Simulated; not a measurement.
C2H4, SMILES `[CH]C` (lower triplet) (charge 0, multiplicity 3). This triplet lies 0.14 eV below the relaxed singlet at the level composite: frozen-core CCSD(T) with HF/cc-pVQZ and the correlation energy extrapolated as X^-3 from cc-pVTZ and cc-pVQZ, plus CCSDT(Q) minus CCSD(T) in cc-pVDZ // PBE0-D3(BJ)/def2-TZVP.

Method: frozen-core CCSDT(Q)/cc-pVTZ // PBE0-D3(BJ)/def2-TZVP.

Input for the program:
```yaml
crystal:
  periodic: [false, false, false]
  atoms:
    - { symbol: C, position_ang: [0.975501, 0.398289, -0.067571] }
    - { symbol: C, position_ang: [-0.427289, 0.009629, -0.007162] }
    - { symbol: H, position_ang: [1.912792, -0.127657, 0.049002] }
    - { symbol: H, position_ang: [-0.679733, -0.749197, -0.76176] }
    - { symbol: H, position_ang: [-1.079771, 0.869804, -0.187828] }
    - { symbol: H, position_ang: [-0.701499, -0.400868, 0.97532] }
basis:
  gaussian: { orbitals: cc-pVTZ }
correlation:
  method: ccsdt_q
magnetization:
  spin_polarized: true
  initial_magnetization: 2
```

Output:

```
Functional definition: HF
1496 factors; integrals over basis functions are off by at most 2.1e-7 eV
mean field evaluation 1: about -2120.1905 eV, gradient 1.6e1 eV
mean field evaluation 2: about -2120.1919 eV, gradient 1.6e1 eV
mean field evaluation 4: about -2122.1740 eV, gradient 2.5e0 eV
mean field evaluation 8: about -2122.2633 eV, gradient 1.2e-1 eV
mean field evaluation 16: about -2122.2517 eV, gradient 7.9e-1 eV
mean field -2122.26356763 eV, -77.9917475886 hartree, gradient 1.4e-6 eV, S^2 2.018929; 0 other end points of the search recorded, 0 dependent functions left out
2 core orbitals not correlated
reference -2122.26356763 eV, -77.9917475886 hartree; 7, 5 occupied and 107, 109 virtual orbitals, 1496 factors
second order -7.89809859 eV of doubles, -0.00000000 eV of singles
cycle   1  -8.46760319 eV  change   -5.7e-1 eV  update   6.9e-2
cycle   2  -8.91764543 eV  change   -4.5e-1 eV  update   2.8e-2
cycle   3  -9.07461791 eV  change   -1.6e-1 eV  update   1.4e-2
cycle   4  -9.04013959 eV  change    3.4e-2 eV  update   5.2e-3
cycle   5  -9.04316771 eV  change   -3.0e-3 eV  update   2.7e-3
cycle   6  -9.04846459 eV  change   -5.3e-3 eV  update   9.1e-4
cycle   7  -9.04793730 eV  change    5.3e-4 eV  update   4.3e-4
cycle   8  -9.04773751 eV  change    2.0e-4 eV  update   1.7e-4
cycle   9  -9.04785974 eV  change   -1.2e-4 eV  update   6.2e-5
cycle  10  -9.04776483 eV  change    9.5e-5 eV  update   2.9e-5
cycle  11  -9.04781525 eV  change   -5.0e-5 eV  update   1.4e-5
cycle  12  -9.04782190 eV  change   -6.6e-6 eV  update   5.0e-6
cycle  13  -9.04782543 eV  change   -3.5e-6 eV  update   2.3e-6
cycle  14  -9.04782625 eV  change   -8.1e-7 eV  update   9.1e-7
perturbative correction -0.00927375 eV, -0.0003408040 hartree
Total energy: -2131.32066763 eV, -78.3245898744 hartree
```
